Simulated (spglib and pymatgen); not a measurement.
This cell was written in a non-standard basis with a shifted origin.

```cif
data_Hf4La8Se20
_chemical_formula_sum 'Hf4 La8 Se20'
_space_group_name_H-M_alt 'P 1'
_space_group_IT_number 1
_cell_length_a 16.67374
_cell_length_b 11.54853
_cell_length_c 14.31231
_cell_angle_alpha 68.642
_cell_angle_beta 149.134
_cell_angle_gamma 133.838
loop_
_space_group_symop_operation_xyz
  'x, y, z'
loop_
_atom_site_label
_atom_site_type_symbol
_atom_site_fract_x
_atom_site_fract_y
_atom_site_fract_z
_atom_site_occupancy
Hf1 Hf 0.18411 0.22800 0.75795 1
Hf2 Hf 0.66681 0.21070 0.75795 1
Hf3 Hf 0.81257 0.35646 0.40371 1
Hf4 Hf 0.32987 0.37376 0.40371 1
La1 La 0.72793 0.02183 0.63842 1
La2 La 0.76873 0.56263 0.02322 1
La3 La 0.61273 0.90663 0.02322 1
La4 La 0.88393 0.67783 0.63842 1
La5 La 0.11275 0.90663 0.52324 1
La6 La 0.26875 0.56263 0.52324 1
La7 La 0.38395 0.67783 0.13844 1
La8 La 0.22795 0.02183 0.13844 1
Se1 Se 0.41879 0.96268 0.19129 1
Se2 Se 0.79699 0.34088 0.67252 1
Se3 Se 0.56645 0.39531 0.22201 1
Se4 Se 0.29881 0.34270 0.19129 1
Se5 Se 0.57789 0.62178 0.97037 1
Se6 Se 0.78409 0.04301 0.93965 1
Se7 Se 0.21415 0.04301 0.36971 1
Se8 Se 0.21259 0.54145 0.22201 1
Se9 Se 0.78253 0.54145 0.79195 1
Se10 Se 0.18402 0.72791 0.77228 1
Se11 Se 0.43023 0.18915 0.93965 1
Se12 Se 0.19969 0.24358 0.48914 1
Se13 Se 0.88307 0.92696 0.67252 1
Se14 Se 0.69556 0.73945 0.77228 1
Se15 Se 0.81266 0.85655 0.38938 1
Se16 Se 0.13639 0.39531 0.79195 1
Se17 Se 0.86029 0.18915 0.36971 1
Se18 Se 0.30112 0.84501 0.38938 1
Se19 Se 0.69787 0.24176 0.97037 1
Se20 Se 0.11361 0.65750 0.48914 1
```

Problem. Determine the space group and list the independent atoms.

Solution. Orthorhombic, point group mmm, Pearson symbol oP32; the primitive cell holds 32 atoms. Sites, in one of the equivalent choices of origin:

Space group Pnma (No. 62); a = 12.0268 Å, b = 8.5540 Å, c = 7.7587 Å, α = β = γ = 90.00°

```tsv
atom	site	symmetry	x	y	z
La	8d	1	0.1720	0.0000	0.0576
Hf	4c	.m.	0.0087	0.2500	0.5729
Se	8d	1	0.4269	0.0350	0.1762
Se	4c	.m.	0.1900	0.2500	0.3605
Se	4c	.m.	0.0058	0.2500	0.9414
Se	4c	.m.	0.2070	0.7500	0.3417
```

Coordinates from mp-1197516 of the Materials Project (computed, not measured). (spglib and pymatgen; tolerance 0.01 Å.)
